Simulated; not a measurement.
Run on NiSi2 (Fm-3m, 3 atoms in the cell): zone-centre phonon calculation.

Method: PBE (plane waves, PAW).

```yaml
crystal:
  lattice:
    - [0.00000, 2.69688, 2.69688]
    - [2.69688, 0.00000, 2.69688]
    - [2.69688, 2.69688, 0.00000]
  atoms:
    - { symbol: Si, position: [0.25000, 0.25000, 0.25000] }
    - { symbol: Si, position: [0.75000, 0.75000, 0.75000] }
    - { symbol: Ni, position: [0.00000, 0.00000, 0.00000] }
```

Reference input (self-consistent single point, DFT, PBE, plane waves, default PAW files): basis.ecutwfc = 420 eV; kpoints.mp_grid.grid = 11 11 11; hamiltonian.xc = pbe; hamiltonian.pseudopotentials = {kind: paw} (the program's default PAW files); scf.occupations.method = gaussian; scf.occupations.width = 0.1 eV. This run's input differs from it in these lines:

Input for the program:
```diff
@@ -14,3 +14,3 @@
   mp_grid:
-    grid: [11, 11, 11]
+    grid: [5, 5, 5]
 hamiltonian:
@@ -23,6 +23,4 @@
     width: 0.1 eV
-output:
-  forces: true
-  eigenvalues: true
-  stress: true
+phonons:
+  method: dfpt
```

The program printed (abridged):

```
SCF iter   1: F=—  HF=-7112.351414 eV  |F-HF|=—  |Δ(HF+E_count)|=         —  Δρ=1.24e-2  dr2=4.42e-2  ethr=1.77e-3  ⟨swp⟩=5.1  Hψ=1540  notcnv=0
all-band conjugate gradients solve this SCF's bands
preconditioner: auto → none
SCF iter   2: F=—  HF=-7112.347114 eV  |F-HF|=—  |Δ(HF+E_count)|=   4.30e-3  Δρ=2.63e-3  dr2=2.82e-3  ethr=1.70e-4  ⟨swp⟩=1.7  Hψ=474  notcnv=0
   [... lines left out ...]
SCF iter   5: F=—  HF=-7112.346802 eV  |F-HF|=—  |Δ(HF+E_count)|=   8.25e-6  Δρ=2.75e-5  dr2=2.66e-7  ethr=6.18e-9  ⟨swp⟩=2.0  Hψ=509  notcnv=0  defer=1
SCF iter   6: F=—  HF=-7112.346802 eV  |F-HF|=—  |Δ(HF+E_count)|=   1.91e-8  Δρ=8.78e-6  dr2=2.68e-8  ethr=1.02e-9  ⟨swp⟩=1.0  Hψ=305  notcnv=0  defer=1
SCF iter   7: F=—  HF=-7112.346802 eV  |F-HF|=—  |Δ(HF+E_count)|=   2.24e-9  Δρ=7.93e-7  dr2=2.29e-10  ethr=1.03e-10  ⟨swp⟩=1.6  Hψ=336  notcnv=0  defer=1
SCF iter   8: F=-7112.346802 eV  HF=-7112.346802 eV  |F-HF|=1.82e-12  |Δ(HF+E_count)|=  3.46e-11  Δρ=4.65e-8  dr2=7.05e-13  ethr=1.00e-12  ⟨swp⟩=6.3  Hψ=1501  notcnv=0
SCF 1 converged in 8 iterations: F = -7112.346802 eV  dr2 = 7.05e-13
DFPT response loops at Γ: preconditioner auto → Kerker (q_TF=auto, 2.548 Å⁻¹) (partly filled bands, converged f_vac=0.002) …
Free energy (F): -7112.346802 eV
Internal energy: -7112.340862 eV  (E = F + TS)
E sigma→0 (E₀):  -7112.343832 eV
Entropy (-TS):   -0.005940 eV (-1.980 meV/atom)
Fermi energy:    13.486507 eV
--- Phonons (Γ-DFPT): 2 representative perturbations + reference, on 18 of 125 k-points (Σ response iterations 6) ---
  k mesh reduced under 8 symmetry operations, with k and −k counted as one. Each operation leaves every solved displacement unchanged or reverses it
  ASR residual: 3.305e-5 → 0.000e0 eV/Å²; symmetrization residual: 4.815e-6 eV/Å²
  ASR residual per site (eV/Å²): 1.12e-6 1.12e-6 3.30e-5
  Γ frequencies (cm⁻¹): 0.00 0.00 0.00 319.72 319.72 319.72 343.34 343.34 343.34
  non-analytic LO–TO correction: not included (Born effective charges unavailable; polar crystals: no LO–TO splitting at Γ)
```

The run converged in 8 iterations. 

Summary of the result:
```
Quantity                                                                                 Result
--------------------------------------------------------  -------------------------------------
Free energy E − TS (on the zero of these files)                                   -7112.3468 eV
Fermi level (on the code's own zero)                                                   13.49 eV
Zone-centre frequencies (cm⁻¹; negative means imaginary)  0, 0, 0, 320, 320, 320, 343, 343, 343
```

The starting cell has typed, rounded lattice constants, without a prior relaxation at this level. Its lattice was rescaled by up to half a per cent. Spin polarisation is off.
